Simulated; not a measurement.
# Gaps and decay in ZnSe/BeTe stacks, part 3 of 7

Wanted: band edges and complex bands along the stacking of ZnSe/BeTe. The crystals are ZnSe zinc blende(001) and BeTe zinc blende(001), on a common net of side 4.059 Å (+0.0 % and +1.4 % against typed lattice constants near PBE's). Layer spacings come from each crystal relaxed along the normal on that net, and the joins take bond lengths estimated from both crystals. The stacks are then relaxed. The first steps treat the bulk crystals alone.

PBE DFT, plane waves, PAW files (the session's first sound run).

So far, gap on path (eV): step 3 (the bulk crystal and its band edges, strain 0, crystal ZnSe zinc blende(001)) 1.14; step 5 (the bulk crystal and its band edges, strain 0.0141, crystal BeTe zinc …) 1.88; step 7 (band edges of the superlattice, atomic layers of each crystal 2×2, k-mesh 6×6×4) 1.54.

## Step 8: Minibands and complex bands along the stacking, atomic layers of each crystal 2×2, k-mesh 6×6×4

This step: PBE DFT, plane waves, PAW files; complex bands by layer matching along the plane's normal.

The whole cell is now the period, so open channels are minibands and Im kz is the decay through the stack.

input.yaml reads:

```yaml
crystal:
  lattice:
    - [4.058792924, 0.0, 0.0]
    - [0.0, 4.058792924, 0.0]
    - [0.0, 0.0, 5.5864126313]
  atoms:
    - { symbol: Se, position: [0.5, 0.0, 0.0136792397] }
    - { symbol: Zn, position: [0.5, 0.5, 0.2691894255] }
    - { symbol: Te, position: [0.0, 0.5, 0.5637648404] }
    - { symbol: Be, position: [0.0, 0.0, 0.8070999205] }
kpoints:
  mp_grid: { grid: [6, 6, 4] }
scf:
  occupations: { method: fixed }
  max_iter: 120
hamiltonian:
  xc: pbe
output:
  eigenvalues: true
  transmission:
    leads: [[0, 0]]
    kpoints: [[0.0, 0.0], [0.5, 0.0]]
    e_range: [-1.5, 3.04]
    de: 0.06
```

The run is started by

```
> dft run input.yaml --threads 8 --pin off --max-ram 20480MiB --backend cpu --events-out ev --progress --plain --runs-dir out
```

Numbers of over 12 decimals in the logs are rounded to 6 here.

The log of the run:

```text
[...]
Crystal: 4 atoms, lattice volume = 92.029 Å³
Basis set: ecut = 420 eV, 1835 PW (Γ)
Bands: 28, of which v1, the nominal top of the filled ones, is band 23 counted from 1 (22 counted from 0)
Symmetry: 4 space group operations
[...]
k-points: 48 of 144 (time reversal used)
[...]
SCF iter   1: F=—  HF=-15862.930628 eV  |F-HF|=—  |Δ(HF+E_count)|=         —  Δρ=8.65e-4  dr2=1.28e-3  ethr=1.77e-3  ⟨swp⟩=5.3  Hψ=5367  notcnv=0  defer=135
[...]
SCF iter   8: F=-15862.930340 eV  HF=-15862.930340 eV  |F-HF|=2.81e-9  |Δ(HF+E_count)|=   1.08e-7  Δρ=2.70e-6  dr2=1.41e-8  ethr=2.17e-10  ⟨swp⟩=8.8  Hψ=5174  notcnv=0
SCF 1 converged in 8 iterations: F = -15862.930340 eV  dr2 = 1.41e-8
[...]
transmission: 7 of 14 steps passed
transmission: 14 of 14 steps passed
SCF converged after 8 iterations
Free energy (F): -15862.930340 eV
[...]
Internal energy: -15862.930340 eV  (E = F + TS)
E sigma→0 (E₀):  -15862.930340 eV
Fermi energy:    7.061973 eV
[...]
--- Band table (eV; the first three rows and the last of 48) ---
  k-point 0: bands = [... 19 lower, 4.3174, 6.6880, 6.8225, 7.0620, 8.6053, 9.6412, 9.9382, 11.5703, ... 1 higher]
  k-point 1: bands = [... 19 lower, 4.5564, 5.6032, 6.3292, 6.6435, 9.1166, 10.1498, 10.5659, 11.2152, ... 1 higher]
  k-point 2: bands = [... 19 lower, 4.4161, 4.9925, 5.6812, 6.2236, 9.4990, 10.2389, 11.1268, 11.5332, ... 1 higher]
  k-point 47: bands = [... 19 lower, 3.5444, 3.8694, 3.8981, 4.1166, 12.1011, 12.1073, 12.7210, 13.0327, ... 1 higher]
--- Transmission ---
  basis      : 145 plane waves across, 7 finite elements along
  points     : 2, as listed
  energies   : 76 from -1.500000 to 3.000000 eV about the Fermi level, 0.060000 eV apart; the leads are filled to 0.771650 eV, and channels, transmission and decay are at 0.780000 eV
  crystal 0  : Te1Be1Se1Zn1, at the sites [0, 0], period 5.5864 Å: whole cells are its period
    offset         : up to 0.0000 Å between an atom of the period and one for which it stands
    channels       : 0.000000e0 a spin
    conductance    : none, the energies end too early or step too widely for 300 K: set another output.transmission.e_range or a lower de, or, where they end at an eighth of basis.ecutwfc, a higher one
    slowest decay  : 0.1528 /Å at (0.0000, 0.0000)
```

Run time: 9.6 s. Hardware: 8 threads of Arm Neoverse N1, shared host; peak memory 0.8 GiB.

This step gave:

```yaml
decay_constant_at_the_filling_level_zone_centre: 0.1528 Å⁻¹
decay_constant_at_the_filling_level_slowest_listed_point: 0.1528 Å⁻¹
```

Lower lead, k parallel (0, 0); values up to 1.5 1/Å, a degenerate pair printed once or twice; energies at which all values exceed this have no row. Im kz of the slowest decaying states against energy, zero at the highest filled level on the SCF mesh:

```
energy (eV)  decay 1 (Å⁻¹)  decay 2 (Å⁻¹)  decay 3 (Å⁻¹)  decay 4 (Å⁻¹)
     -1.380          0.241          0.836           1.16           1.49
     -1.200          0.208          0.815           1.12           1.48
     -1.020          0.155          0.795           1.09           1.47
     -0.780          0.767           1.04           1.45           1.46
     -0.600          0.746           1.00           1.44           1.45
     -0.420          0.725          0.967           1.43           1.43
     -0.180         0.0877         0.0895          0.697          0.917
      0.000        0.00404          0.118          0.170          0.676
      0.180          0.136          0.156          0.218          0.654
      0.420          0.149          0.226          0.262          0.625
      0.600          0.154          0.259          0.286          0.602
      0.780          0.153          0.284          0.305          0.579
      1.020          0.143          0.308          0.324          0.549
      1.200          0.127          0.322          0.335          0.531
      1.380         0.0965          0.332          0.343          0.502
      1.620          0.341          0.350          0.439           1.28
      1.800          0.345          0.352          0.386           1.27
      1.980          0.306          0.346          0.353          0.356
      2.220          0.210          0.309          0.345          0.351
      2.400          0.143          0.262          0.342          0.348
      2.580          0.115          0.204          0.337          0.342
      2.820         0.0857          0.143          0.327          0.332
      3.000          0.124          0.317          0.322           1.17
```

Lower lead, k parallel (0, 0). Re kz of states that move upwards against energy, zero at the highest filled level on the SCF mesh:

| energy (eV) | channel 1 (Å⁻¹) | channel 2 (Å⁻¹) | channel 3 (Å⁻¹) |
| --- | --- | --- | --- |
| -1.380 | -0.555 | -0.267 | - |
| -1.200 | -0.443 | -0.233 | - |
| -1.020 | -0.378 | -0.199 | - |
| -0.780 | -0.468 | -0.297 | -0.150 |
| -0.600 | -0.363 | -0.234 | -0.107 |
| -0.420 | -0.282 | -0.160 | -0.0463 |
| -0.180 | -0.171 | - | - |
| 0.000 | - | - | - |
| 0.180 | - | - | - |
| 0.420 | - | - | - |
| 0.600 | - | - | - |
| 0.780 | - | - | - |
| 1.020 | - | - | - |
| 1.200 | - | - | - |
| 1.380 | - | - | - |
| 1.620 | 0.0767 | - | - |
| 1.800 | 0.160 | - | - |
| 1.980 | 0.244 | - | - |
| 2.220 | 0.371 | - | - |
| 2.400 | 0.494 | - | - |
| 2.580 | 0.0105 | - | - |
| 2.820 | 0.175 | - | - |
| 3.000 | 0.124 | 0.246 | - |

Lower lead, k parallel (0.5, 0); values up to 1.5 1/Å, a degenerate pair printed once or twice; energies at which all values exceed this have no row. Im kz of the slowest decaying states against energy, zero at the highest filled level on the SCF mesh:

```csv
energy (eV),decay 1 (Å⁻¹),decay 2 (Å⁻¹),decay 3 (Å⁻¹),decay 4 (Å⁻¹)
-1.5000,0.565,1.15,1.25,-
-1.2600,0.437,1.13,1.21,-
-1.0200,0.0475,0.0606,0.507,0.548
-0.7800,0.114,0.155,0.605,0.609
-0.4800,0.152,0.214,0.646,0.666
-0.2400,0.169,0.245,0.666,0.689
0.0000,0.178,0.269,0.679,0.702
0.2400,0.182,0.287,0.686,0.708
0.4800,0.179,0.300,0.690,0.709
0.7200,0.170,0.309,0.690,0.705
1.0200,0.149,0.315,0.685,0.697
1.2600,0.121,0.315,0.679,0.687
1.5000,0.0691,0.312,0.671,0.675
1.7400,0.305,0.660,0.661,0.713
1.9800,0.293,0.643,0.649,0.673
2.2200,0.275,0.624,0.631,0.635
2.5200,0.243,0.573,0.597,0.615
2.7600,0.202,0.522,0.573,0.597
3.0000,0.133,0.463,0.546,0.577
```

At the listed wavevectors the last open channel is at -0.06 eV and the next at +1.56 eV on the grid. At +0.78 eV, the grid energy nearest the filling level (the middle of the gap on the SCF mesh), the slowest state at the listed wavevectors decays with κ = 0.153 Å⁻¹, its amplitude falling by e over 6.5 Å.

## Step 9: Relaxation, stack ZnSe 4 / BeTe 4, atomic layers of each crystal 4×4

This step: PBE DFT, plane waves, PAW files.

System of this step: ZnSe (4) / BeTe (4). The cell holds 8 atoms: 2 Se, 2 Zn, 2 Te and 2 Be. Cell: a = 4.059 Å, b = 4.059 Å, c = 11.250 Å, α = 90.0°, β = 90.0°, γ = 90.0°. Regions: 0: ZnSe, 4 atoms (2 Se and 2 Zn); 1: BeTe, 4 atoms (2 Te and 2 Be). The structure's axis is c.

The stack is relaxed at a fixed cell, since the spacings at the joins were only estimated. The total length stays as laid.

input.yaml reads:

```yaml
crystal:
  lattice:
    - [4.058792924, 0.0, 0.0]
    - [0.0, 4.058792924, 0.0]
    - [0.0, 0.0, 11.2499254452]
  atoms:
    - { symbol: Se, position: [0.5, 0.0, 0.0] }
    - { symbol: Zn, position: [0.5, 0.5, 0.1271791901] }
    - { symbol: Se, position: [0.0, 0.5, 0.2543583802] }
    - { symbol: Zn, position: [0.0, 0.0, 0.3815375703] }
    - { symbol: Te, position: [0.5, 0.0, 0.5391016403] }
    - { symbol: Be, position: [0.5, 0.5, 0.6636357989] }
    - { symbol: Te, position: [0.0, 0.5, 0.7881699575] }
    - { symbol: Be, position: [0.0, 0.0, 0.9127041162] }
kpoints:
  mp_grid: { grid: [6, 6, 2] }
scf:
  occupations: { method: fixed }
  max_iter: 120
hamiltonian:
  xc: pbe
output:
  eigenvalues: false
  forces: true
relax:
  f_tol: 0.02
  max_steps: 40
```

The log of the run:

```text
[...]
Crystal: 8 atoms, lattice volume = 185.329 Å³
Basis set: ecut = 420 eV, 3613 PW (Γ), exchange–correlation on 60×60×160 points (8 copies of the dense FFT grid, shifted against one another)
Bands: 56, of which v1, the nominal top of the filled ones, is band 46 counted from 1 (45 counted from 0)
Symmetry: 4 space group operations
[...]
k-points: 32 of 72
[...]
SCF iter   1: F=—  HF=-31725.814211 eV  |F-HF|=—  |Δ(HF+E_count)|=         —  Δρ=1.00e-3  dr2=1.24e-2  ethr=1.77e-3  ⟨swp⟩=5.8  Hψ=6402  notcnv=0  defer=237
[...]
SCF iter   6: F=-31725.811529 eV  HF=-31725.811529 eV  |F-HF|=3.23e-7  |Δ(HF+E_count)|=   6.07e-7  Δρ=2.27e-5  dr2=8.72e-7  ethr=4.55e-9  ⟨swp⟩=2.2  Hψ=6543  notcnv=0
SCF 1 converged in 6 iterations: F = -31725.811529 eV  dr2 = 8.72e-7
[...]
relax step   1: F+E_penalty+E_count = -31725.81152857 eV  Δ(F+E_penalty+E_count) = +0.000e0 eV  max|allowed force component| = 6.906e-1 eV/Å  Δτ_max = 0.0000 Å  (6 SCF iters, dr2 threshold 1.00e-5 eV, accepted)
[...]
SCF iter   6: F=-31725.856724 eV  HF=-31725.856716 eV  |F-HF|=8.04e-6  |Δ(HF+E_count)|=   4.28e-5  Δρ=6.32e-5  dr2=1.14e-5  ethr=3.24e-8  ⟨swp⟩=3.0  Hψ=7404  notcnv=0
SCF 2 converged in 6 iterations: F = -31725.856724 eV  dr2 = 1.14e-5
[...]
relax step   2: F+E_penalty+E_count = -31725.85672359 eV  Δ(F+E_penalty+E_count) = -4.520e-2 eV  max|allowed force component| = 4.902e-1 eV/Å  Δτ_max = 0.1765 Å  (6 SCF iters, dr2 threshold 2.98e-5 eV, accepted)
SCF iter   1: F=—  HF=-31725.922158 eV  |F-HF|=—  |Δ(HF+E_count)|=         —  Δρ=5.41e-3  dr2=3.12e-2  ethr=3.20e-4  ⟨swp⟩=4.8  Hψ=4195  notcnv=0  defer=192
[...]
SCF iter   6: F=-31725.913261 eV  HF=-31725.913260 eV  |F-HF|=1.54e-6  |Δ(HF+E_count)|=   6.52e-6  Δρ=2.70e-5  dr2=2.17e-6  ethr=1.63e-8  ⟨swp⟩=4.0  Hψ=5969  notcnv=0
SCF 3 converged in 6 iterations: F = -31725.913261 eV  dr2 = 2.17e-6
relax step   3: F+E_penalty+E_count = -31725.91326129 eV  Δ(F+E_penalty+E_count) = -5.654e-2 eV  max|allowed force component| = 8.191e-2 eV/Å  Δτ_max = 0.0879 Å  (6 SCF iters, dr2 threshold 1.50e-5 eV, accepted)
[...]
relax step   4: F+E_penalty+E_count = -31725.91454022 eV  Δ(F+E_penalty+E_count) = -1.279e-3 eV  max|allowed force component| = 1.136e-2 eV/Å  Δτ_max = 0.0097 Å  (6 SCF iters, dr2 threshold 4.19e-7 eV, accepted)
[...]
SCF iter   2: F=-31725.914540 eV  HF=-31725.914540 eV  |F-HF|=2.75e-8  |Δ(HF+E_count)|=   3.71e-5  Δρ=3.84e-6  dr2=5.10e-8  ethr=1.09e-10  ⟨swp⟩=2.9  Hψ=6429  notcnv=0
SCF 5 converged in 2 iterations: F = -31725.914540 eV  dr2 = 5.10e-8
relax step   5: F+E_penalty+E_count = -31725.91454025 eV  Δ(F+E_penalty+E_count) = -3.077e-8 eV  max|allowed force component| = 1.139e-2 eV/Å  Δτ_max = 0.0000 Å  (2 SCF iters, accepted)
SCF converged after 2 iterations
Free energy (F): -31725.914540 eV
[...]
Internal energy: -31725.914540 eV  (E = F + TS)
E sigma→0 (E₀):  -31725.914540 eV
Fermi energy:    6.989558 eV
[...]
--- Forces (eV/Å), atoms counted from 1 ---
  atom   1  Se     0.00000000     0.00000000     0.01138575
  atom   2  Zn     0.00000000     0.00000000    -0.01033917
  atom   3  Se     0.00000000     0.00000000     0.00052050
  atom   4  Zn     0.00000000     0.00000000    -0.00430375
  atom   5  Te     0.00000000     0.00000000     0.01071072
  atom   6  Be     0.00000000     0.00000000    -0.00649086
  atom   7  Te     0.00000000     0.00000000     0.00355898
  atom   8  Be     0.00000000     0.00000000    -0.00506237
  max |Σ_I F_I| component: 2.02e-5 eV/Å
--- Relaxed structure (5 steps of the walk, 5 accepted, 0 SCFs on fresh bases) ---
  F+E_penalty+E_count = -31725.91454025 eV   max|allowed force component| = 1.139e-2 eV/Å
  atoms:
    - { symbol: Se, position: [0.5, 0.0, 0.00687689] }
    - { symbol: Zn, position: [0.5, 0.5, 0.134682] }
    - { symbol: Se, position: [0.0, 0.5, 0.261076] }
    - { symbol: Zn, position: [0.0, 0.0, 0.387499] }
    - { symbol: Te, position: [0.5, 0.0, 0.534850] }
    - { symbol: Be, position: [0.5, 0.5, 0.656850] }
    - { symbol: Te, position: [0.0, 0.5, 0.780599] }
    - { symbol: Be, position: [0.0, 0.0, 0.904252] }
[...]
```

It took 25 s on 8 threads; peak memory 0.81 GiB.

Step by step:

```csv
step,energy less that of the first step (eV),largest force component (eV/Å)
1,0.0000,0.6906
2,-0.0452,0.4902
3,-0.1017,0.0819
4,-0.1030,0.0114
5,-0.1030,0.0114
```

The run keeps the 4 symmetry operations that it works with, so distortions that break them were not tested.

The atoms that moved most (Å):

```csv
atom,dx,dy,dz,length
Be8,0.000,0.000,-0.095,0.095
Te7,0.000,0.000,-0.085,0.085
Zn2,0.000,0.000,0.084,0.084
Se1,0.000,0.000,0.077,0.077
Be6,0.000,0.000,-0.076,0.076
Se3,0.000,0.000,0.076,0.076
Zn4,0.000,0.000,0.067,0.067
Te5,0.000,0.000,-0.048,0.048
```

Final coordinates:

```cif
data_structure
_symmetry_space_group_name_H-M 'P 1'
_symmetry_Int_Tables_number 1
_cell_length_a 4.0588
_cell_length_b 4.0588
_cell_length_c 11.2499
_cell_angle_alpha 90.000
_cell_angle_beta 90.000
_cell_angle_gamma 90.000
_cell_volume 185.33
loop_
_atom_site_label
_atom_site_type_symbol
_atom_site_fract_x
_atom_site_fract_y
_atom_site_fract_z
_atom_site_occupancy
Se1 Se 0.50000 0.00000 0.00688 1
Zn2 Zn 0.50000 0.50000 0.13468 1
Se3 Se 0.00000 0.50000 0.26108 1
Zn4 Zn 0.00000 0.00000 0.38750 1
Te5 Te 0.50000 0.00000 0.53485 1
Be6 Be 0.50000 0.50000 0.65685 1
Te7 Te 0.00000 0.50000 0.78060 1
Be8 Be 0.00000 0.00000 0.90425 1
```

This step gave:

```
free energy  : -31725.9145 eV
Fermi energy : 6.990 eV
```

The largest force component on a free atom ends at 0.011 eV/Å.

## Step 10: Band edges of the superlattice, atomic layers of each crystal 4×4, k-mesh 6×6×2

Another period, with its own band edges.

input.yaml reads:

```yaml
crystal:
  lattice:
    - [4.058792924, 0.0, 0.0]
    - [0.0, 4.058792924, 0.0]
    - [0.0, 0.0, 11.2499254452]
  atoms:
    - { symbol: Se, position: [0.5, 0.0, 0.0068768917] }
    - { symbol: Zn, position: [0.5, 0.5, 0.1346823672] }
    - { symbol: Se, position: [0.0, 0.5, 0.2610762484] }
    - { symbol: Zn, position: [0.0, 0.0, 0.3874993784] }
    - { symbol: Te, position: [0.5, 0.0, 0.5348502938] }
    - { symbol: Be, position: [0.5, 0.5, 0.6568504856] }
    - { symbol: Te, position: [0.0, 0.5, 0.7805992811] }
    - { symbol: Be, position: [0.0, 0.0, 0.9042517074] }
kpoints:
  mp_grid: { grid: [6, 6, 2] }
  band_path: { path: [VBM, CBM], npoints: 24 }
scf:
  occupations: { method: fixed }
  max_iter: 120
hamiltonian:
  xc: pbe
output:
  eigenvalues: true
  write_potential: true
  write_density: true
  volumetric_format: npy
```

The log of the run:

```text
[...]
Crystal: 8 atoms, lattice volume = 185.329 Å³
Basis set: ecut = 420 eV, 3613 PW (Γ)
Bands: 56, of which v1, the nominal top of the filled ones, is band 46 counted from 1 (45 counted from 0)
Symmetry: 4 space group operations
[...]
k-points: 32 of 72
[...]
SCF iter   1: F=—  HF=-31725.917037 eV  |F-HF|=—  |Δ(HF+E_count)|=         —  Δρ=8.94e-4  dr2=9.85e-3  ethr=1.77e-3  ⟨swp⟩=5.7  Hψ=6556  notcnv=0  defer=236
[...]
SCF iter   8: F=-31725.914660 eV  HF=-31725.914660 eV  |F-HF|=3.69e-8  |Δ(HF+E_count)|=   2.60e-7  Δρ=3.25e-6  dr2=2.80e-8  ethr=1.09e-10  ⟨swp⟩=12.2  Hψ=8802  notcnv=0
SCF 1 converged in 8 iterations: F = -31725.914660 eV  dr2 = 2.80e-8
[...]
SCF converged after 8 iterations
Free energy (F): -31725.914660 eV
[...]
Internal energy: -31725.914660 eV  (E = F + TS)
E sigma→0 (E₀):  -31725.914660 eV
Fermi energy:    6.989592 eV
[...]
--- Band table (eV; the first three rows and the last of 32) ---
  k-point 0: bands = [... 42 lower, 5.2779, 6.7176, 6.7554, 6.9896, 8.7341, 9.0155, 9.6389, 9.8161, ... 6 higher]
  k-point 1: bands = [... 42 lower, 5.7598, 5.9621, 6.4447, 6.8098, 9.0566, 9.3818, 9.5263, 10.0684, ... 6 higher]
  k-point 2: bands = [... 42 lower, 5.3810, 5.4835, 6.2760, 6.9313, 9.4006, 9.4933, 10.2225, 10.4853, ... 6 higher]
  k-point 31: bands = [... 42 lower, 4.2276, 4.2659, 4.2755, 4.4013, 10.0663, 10.0801, 10.2079, 10.4429, ... 6 higher]
```

It took 51 s on 8 threads; peak memory 0.98 GiB; 6.6 min of CPU time.

This step gave:

```
free energy       : -31725.9147 eV
gap on the k-mesh : 1.744 eV
gap on path       : 1.744 eV, by band count; negative where bands overlap
```

Levels at VBM (eV): -6.93, -6.89, -6.87, -6.77, -6.74, -6.73, -6.68, -6.59, -6.57, -6.56, -5.02, -3.18, -3.04, -3.01, -2.71, -1.73, -1.72, -1.72, -1.71, -0.27, -0.23, 0.00, 1.74, 2.03, 2.65, 2.83, 3.17, 3.94, 4.34, 4.35, 4.42, 4.82.

The searched edges give 1.74 eV, as on the mesh.

For the gap on path, step 7 gave 1.54 eV; this run, with 8 atoms and atomic layers of each crystal 4×4, gives 1.74 eV.

(Continued in part 4 of 7.)

[Logs are printed without paths, hosts, clocks, repeated set-up lines and the standing remarks that a program may print on its own settings, such as how far it seeks lower states.]

[Hosts, paths, dates, database ids (printed as entryN), source tags and the programs' standing remarks are cut or masked in the printed files.]
